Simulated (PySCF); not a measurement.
CH3BrCl2Si. Atoms are numbered in the order given.

```xyz
8

C     -0.7929    -2.1227     0.0000
Si    -0.4854    -0.2917     0.0000
Cl    -1.3271     0.5780    -1.6701
Cl    -1.3271     0.5780     1.6701
Br     1.6926     0.1327     0.0000
H     -0.3457    -2.5798    -0.8960
H     -0.3457    -2.5798     0.8960
H     -1.8764    -2.3194     0.0000
```

The structure is a stationary point at TPSSh-D3(BJ)/def2-SVP.

The numbers are results of PBE/pcSseg-1 run with PySCF, not measurements.

GIAO shieldings, no solvent; atoms alike by connectivity are averaged. δ = σ(ref) − σ: ¹³C against TMS (σ = 182.0 ppm); ²⁹Si against TMS (σ = 335.4 ppm); ³⁵Cl against HCl (σ = 936.5 ppm); ¹H against TMS (σ = 31.49 ppm), references at their B3LYP-D3(BJ)/def2-TZVP geometries, non-relativistic (without spin–orbit terms, shifts of atoms bonded to Cl or Br come out too high).

Computed chemical shifts:
```csv
nucleus,atoms,count,δ (ppm)
¹³C,C1,1,18.3
²⁹Si,Si2,1,57.0
³⁵Cl,"Cl3, Cl4",2,189.6
¹H,"H6, H7, H8",3,1.31
```
